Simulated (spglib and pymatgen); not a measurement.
Simulated powder pattern, Cu Kα, λ = 1.54184 Å (kinematic, ideal powder, no thermal factors, no anomalous dispersion; the 14 strongest lines at most, above 1 %, up to 2θ = 90°):

| 2θ (°) | I/Imax (%) |
|---|---|
| 11.76 | 71 |
| 16.77 | 46 |
| 16.78 | 41 |
| 23.65 | 22 |
| 26.56 | 46 |
| 26.77 | 33 |
| 26.79 | 63 |
| 33.70 | 88 |
| 33.82 | 100 |
| 45.18 | 23 |
| 45.20 | 31 |
| 54.62 | 27 |
| 55.04 | 29 |
| 63.01 | 21 |

Problem. Which structure gives this pattern?
(A) KMnSn3O8, P1 (No. 1), a = 3.2001 Å, b = 7.4121 Å, c = 7.5268 Å, α = 87.58°, β = 79.73°, γ = 78.59°
(B) KFeSn3O8, Cm (No. 8), a = 14.8485 Å, b = 3.2092 Å, c = 10.5652 Å, α = γ = 90.00°, β = 134.60°
(C) K2SnH6O6, R-3, hexagonal axes (No. 148), a = b = 6.6802 Å, c = 12.6936 Å, α = β = 90.00°, γ = 120.00°
(D) KFe(MoO4)2, P-3m1 (No. 164), a = b = 5.6768 Å, c = 7.0228 Å, α = β = 90.00°, γ = 120.00°

Solution. B, KFeSn3O8, Cm (No. 8), a = 14.8485 Å, b = 3.2092 Å, c = 10.5652 Å, α = γ = 90.00°, β = 134.60°

Other candidates: K2SnH6O6, DFT-relaxed, Materials Project mp-510002; KMnSn3O8, DFT-relaxed, Materials Project mp-1298569; KFe(MoO4)2, DFT-relaxed, Materials Project mp-19362.

Structure: Materials Project mp-1223574, relaxed with DFT. Worked out with spglib and pymatgen to 0.01 Å.
